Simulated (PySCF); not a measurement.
A series of substituents X on one scaffold: ethyl-X. All species are isolated molecules in the gas phase. One relaxed conformer stands for each flexible species; it need not be the lowest. Strings in code marks are SMILES.

The T1 excitation (TDA) from two functionals at the same geometries (B3LYP-D3(BJ)/def2-TZVP), both in PySCF: PBE-D3(BJ)/def2-TZVP and B3LYP-D3(BJ)/def2-TZVP. B3LYP has the VWN-RPA correlation part, as in Gaussian. Excitations are Tamm–Dancoff values on a coarser integration grid. The basis has no diffuse functions, so Rydberg states are missing or too high.

```csv
species,PBE-D3(BJ)/def2-TZVP (eV)
X = H,8.56
X = chloro (`CCCl`),6.20
X = formyl (`CCC=O` (C–C–C–O torsion 124°)),3.49
X = boryl (`BCC`),4.74
X = borono,6.99
X = methylsulfinyl (`C(C)[S@](C)=O` (C–C–S–O torsion 44°)),4.81
X = germyl (`C[CH2][GeH3]`),6.85
X = carbamoyl (`CCC(N)=O` (C–C–C–O torsion 25°)),5.00
X = difluoromethyl (`CCC(F)F` (C–C–C–F torsion 179°)),8.06
X = propynyl (`C(CC)#CC`),5.43
```

Task: What does B3LYP-D3(BJ)/def2-TZVP give for each?

Result: 
- X = H: 8.99
- X = chloro (`CCCl`): 6.45
- X = formyl (`CCC=O` (C–C–C–O torsion 124°)): 3.66
- X = boryl (`BCC`): 5.13
- X = borono: 7.59
- X = methylsulfinyl (`C(C)[S@](C)=O` (C–C–S–O torsion 44°)): 5.08
- X = germyl (`C[CH2][GeH3]`): 7.18
- X = carbamoyl (`CCC(N)=O` (C–C–C–O torsion 25°)): 5.22
- X = difluoromethyl (`CCC(F)F` (C–C–C–F torsion 179°)): 8.87
- X = propynyl (`C(CC)#CC`): 5.50
Over these rows, drawn at random from the members with no instability flagged (it was tested for open shells, ions and some series alone), PBE minus B3LYP-D3(BJ): mean -0.36 eV, from -0.82 eV to -0.07 eV.
